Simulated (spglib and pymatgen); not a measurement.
This cell was written in a non-standard basis with a shifted origin.

```
CELL_PARAMETERS angstrom
      0.00000     4.03118     0.00000
     -2.01559     6.04677    -5.47302
     -2.01559     2.01559     5.47302
ATOMIC_POSITIONS crystal
  Fe 0.26030 0.10653 0.17224
  Fe 0.76030 0.60653 0.67224
  Ge 0.39124 0.47559 0.80318
  Ge 0.62936 0.23747 0.04130
  Pr 0.01030 0.85653 0.42224
```

### Question
Find the space group, the conventional cell and the occupied Wyckoff positions.

### Answer
Tetragonal, point group 4/mmm, Pearson symbol tI10; the primitive cell holds 5 atoms. Sites, in one of the equivalent choices of origin:

Space group I4/mmm (No. 139); a = b = 4.031 Å, c = 10.946 Å, α = β = γ = 90.00°

```
atom  site  symmetry       x       y       z
----  ----  --------  ------  ------  ------
Pr      2a     4/mmm  0.0000  0.0000  0.0000
Fe      4d      -4m2  0.0000  0.5000  0.2500
Ge      4e       4mm  0.0000  0.0000  0.3809
```

Coordinates from mp-21221 of the Materials Project (computed, not measured). Analysis: spglib and pymatgen, 0.01 Å.
